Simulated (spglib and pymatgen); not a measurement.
NaYbGeO4: one structure

An unreduced description of a crystal follows.

```
NaYbGeO4
1.0
   -2.69904    -2.86252   -10.89869
    5.14722     0.81768    -1.48946
    1.37198    -6.26028     1.30448
Ge Na O Yb
4 4 16 4
Direct
  0.13061   0.74395   0.98969
  0.33149   0.84725   0.48969
  0.83149   0.24395   0.48969
  0.63061   0.34725   0.98969
  0.73105   0.79560   0.23969
  0.73105   0.79560   0.73969
  0.23105   0.29560   0.73969
  0.23105   0.29560   0.23969
  0.68892   0.11768   0.48969
  0.62344   0.02523   0.98969
  0.18892   0.97352   0.48969
  0.06173   0.59108   0.19919
  0.12344   0.06597   0.98969
  0.27318   0.61768   0.98969
  0.06173   0.59108   0.78019
  0.33866   0.52523   0.48969
  0.40037   0.00012   0.28019
  0.83866   0.56597   0.48969
  0.56173   0.50012   0.19919
  0.56173   0.50012   0.78019
  0.40037   0.00012   0.69919
  0.77318   0.47352   0.98969
  0.90037   0.09108   0.28019
  0.90037   0.09108   0.69919
  0.95687   0.30014   0.98969
  0.50523   0.29106   0.48969
  0.45687   0.79106   0.98969
  0.00523   0.80014   0.48969
```

Problem. What is the symmetry of this crystal? Give space group, standard cell and sites.

Solution. Orthorhombic, point group mmm, Pearson symbol oP28; the primitive cell holds 28 atoms. Sites, in one of the equivalent choices of origin:

Space group Pnma (No. 62); a = 11.5871 Å, b = 6.5403 Å, c = 5.4204 Å, α = 90.00°, β = 90.00°, γ = 90.00°

```json
[
 {"atom": "Na", "site": "4b", "symmetry": "-1", "x": "0.0000", "y": "0.0000", "z": "0.5000"},
 {"atom": "Yb", "site": "4c", "symmetry": ".m.", "x": "0.2258", "y": "0.2500", "z": "0.0045"},
 {"atom": "Ge", "site": "4c", "symmetry": ".m.", "x": "0.3996", "y": "0.2500", "z": "0.4484"},
 {"atom": "O", "site": "4c", "symmetry": ".m.", "x": "0.1076", "y": "0.7500", "z": "0.2704"},
 {"atom": "O", "site": "8d", "symmetry": "1", "x": "0.3307", "y": "0.0405", "z": "0.2955"},
 {"atom": "O", "site": "4c", "symmetry": ".m.", "x": "0.0421", "y": "0.2500", "z": "0.1779"}
]
```

Coordinates from mp-542295 of the Materials Project (computed, not measured). Worked out with spglib and pymatgen to 0.01 Å.
